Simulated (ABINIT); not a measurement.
# A self-consistent single point of RbBr (Fm-3m, 2 atoms in the cell) with ABINIT

Level of theory: PBE, norm-conserving pseudopotentials (PseudoDojo nc-sr-05 PBE standard) (plane waves; ABINIT 10.0.3).

Input as run:

```
# RbBr, PseudoDojo nc-sr-05 PBE standard
pp_dirpath "./"
pseudos "Rb.upf, Br.upf"
acell 9.2066809039 9.2066809039 9.2066809039
rprim
        -0.0000000000    0.7071067812    0.7071067812
         0.7071067812   -0.0000000000    0.7071067812
         0.7071067812    0.7071067812   -0.0000000000
natom 2
ntypat 2
znucl 37 35
typat 1 2
xred
         0.0000000000    0.0000000000    0.0000000000
         0.5000000000    0.5000000000    0.5000000000
ecut 626 eV
ixc 11
occopt 3
tsmear 0.00073499
nband 13
kptopt 1
ngkpt 8 8 8
nshiftk 1
shiftk 0 0 0
nstep 60
tolvrs 1.0e-11
prtwf 0
prtden 0
```

Output, abridged:

```
 Symmetries : space group Fm -3 m (#225); Bravais cF (face-center cubic)

 -outvars: echo values of preprocessed input variables --------
            acell      9.2066809039E+00  9.2066809039E+00  9.2066809039E+00 Bohr
             ecut      2.30050777E+01 Hartree
              ixc          11
         kptrlatt        8    0    0      0    8    0      0    0    8
          kptrlen      7.36534472E+01
            natom           2
            nband          13
            ngfft          40      40      40
             nkpt          29
            nstep          60
             nsym          48
           ntypat           2
           occopt           3
            rprim     -0.0000000000E+00  7.0710678120E-01  7.0710678120E-01
                       7.0710678120E-01 -0.0000000000E+00  7.0710678120E-01
                       7.0710678120E-01  7.0710678120E-01 -0.0000000000E+00
          spgroup         225
           tolvrs      1.00000000E-11
           tsmear      7.34990000E-04 Hartree
            typat      1  2
             xred      0.0000000000E+00  0.0000000000E+00  0.0000000000E+00
                       5.0000000000E-01  5.0000000000E-01  5.0000000000E-01
            znucl       37.00000   35.00000

== DATASET  1 ==================================================================

 Exchange-correlation functional for the present dataset will be:
  GGA: Perdew-Burke-Ernzerhof functional - ixc=11
 Citation for XC functional:
  J.P.Perdew, K.Burke, M.Ernzerhof, PRL 77, 3865 (1996)

 Real(R)+Recip(G) space primitive vectors, cartesian coordinates (Bohr,Bohr^-1):
 R(1)=  0.0000000  6.5101065  6.5101065  G(1)= -0.0768037  0.0768037  0.0768037
 R(2)=  6.5101065  0.0000000  6.5101065  G(2)=  0.0768037 -0.0768037  0.0768037
 R(3)=  6.5101065  6.5101065  0.0000000  G(3)=  0.0768037  0.0768037 -0.0768037
 Unit cell volume ucvol=  5.5181598E+02 bohr^3
 Angles (23,13,12)=  6.00000000E+01  6.00000000E+01  6.00000000E+01 degrees

 getcut: wavevector=  0.0000  0.0000  0.0000  ngfft=  40  40  40
         ecut(hartree)=     23.005   => boxcut(ratio)=   2.01224

12 -101130 3 -1 2296                          pspcod,pspxc,lmax,lloc,mmax
     nproj     2     2     2     1

12 -101130 2 -1 1098                          pspcod,pspxc,lmax,lloc,mmax
     nproj     2     2     2     0

   7.28859370E+02                                ecore*ucvol(ha*bohr**3)

_setup2: Arith. and geom. avg. npw (full set) are    2909.807    2909.789

--- !BeginCycle
solver: {iscf: 7, nstep: 60, nline: 4, wfoptalg: 0, }
tolerances: {tolvrs: 1.00E-11, }
...

     iter   Etot(hartree)      deltaE(h)  residm     vres2
 ETOT  1  -42.846908182377    -4.285E+01 3.960E-02 7.886E+01
 ETOT  2  -42.866119941264    -1.921E-02 4.161E-03 3.516E+00
 ETOT  3  -42.866530984027    -4.110E-04 2.628E-03 5.521E-01
 ETOT  4  -42.866551072913    -2.009E-05 1.191E-03 4.693E-02
 ETOT  5  -42.866552737328    -1.664E-06 2.178E-04 4.792E-04
 ETOT  6  -42.866552750601    -1.327E-08 1.581E-04 3.457E-06
 ETOT  7  -42.866552750789    -1.879E-10 1.593E-04 1.686E-07
 ETOT  8  -42.866552750800    -1.121E-11 1.451E-04 5.370E-09
 ETOT  9  -42.866552750801    -6.182E-13 2.382E-04 1.137E-10
 ETOT 10  -42.866552750802    -8.598E-13 2.077E-04 1.312E-12

 At SCF step   10       vres2   =  1.31E-12 < tolvrs=  1.00E-11 =>converged.

 Cartesian components of stress tensor (hartree/bohr^3)
  sigma(1 1)= -2.40476610E-05  sigma(3 2)=  0.00000000E+00
  sigma(2 2)= -2.40476610E-05  sigma(3 1)=  0.00000000E+00
  sigma(3 3)= -2.40476610E-05  sigma(2 1)=  0.00000000E+00

 ----iterations are completed or convergence reached----

 reduced coordinates (array xred) for    2 atoms
       0.000000000000      0.000000000000      0.000000000000
       0.500000000000      0.500000000000      0.500000000000
 cartesian forces (eV/Angstrom) at end:
    1     -0.00000000000000    -0.00000000000000    -0.00000000000000
    2     -0.00000000000000    -0.00000000000000    -0.00000000000000
 frms,max,avg= 0.0000000E+00 0.0000000E+00   0.000E+00  0.000E+00  0.000E+00 e/A
 length scales=  9.206680903900  9.206680903900  9.206680903900 bohr
              =  4.871965701105  4.871965701105  4.871965701105 angstroms
 Fermi (or HOMO) energy (hartree) =   0.04612   Average Vxc (hartree)=  -0.26917
 Eigenvalues (hartree) for nkpt=  29  k points:
 kpt#   1, nband= 13, wtk=  0.00195, kpt=  0.0000  0.0000  0.0000 (reduced coord)
  -0.93854   -0.48699   -0.35313   -0.35313   -0.35313   -0.03987   -0.03987   -0.03987
   0.11910    0.22776    0.22776    0.22776    0.26003
      occupation numbers for kpt#   1
   2.00000    2.00000    2.00000    2.00000    2.00000    2.00000    2.00000    2.00000
   0.00000    0.00000    0.00000    0.00000    0.00000
 prteigrs : prtvol=0 or 1, do not print more k-points.

--- !EnergyTerms
comment             : Components of total free energy in Hartree
kinetic             :  1.16929069947214E+01
hartree             :  7.45560953725262E+00
xc                  : -1.22195495043640E+01
Ewald energy        : -2.81615367268864E+01
psp_core            :  1.32083772947248E+00
local_psp           : -2.41409274244570E+01
non_local_psp       :  1.18610664345939E+00
internal            : -4.28665527508016E+01
'-kT*entropy'       :  5.01759553343239E-16
total_energy        : -4.28665527508016E+01
total_energy_eV     : -1.16645822165700E+03
band_energy         : -5.29998751123607E+00
...

-Cartesian components of stress tensor (GPa)         [Pressure=  7.0751E-01 GPa]
- sigma(1 1)= -7.07506495E-01  sigma(3 2)=  0.00000000E+00
- sigma(2 2)= -7.07506495E-01  sigma(3 1)=  0.00000000E+00
- sigma(3 3)= -7.07506495E-01  sigma(2 1)=  0.00000000E+00

 Calculation completed.
```

The run converged in 10 iterations.

The starting cell has typed, rounded lattice constants, without a prior relaxation at this level.
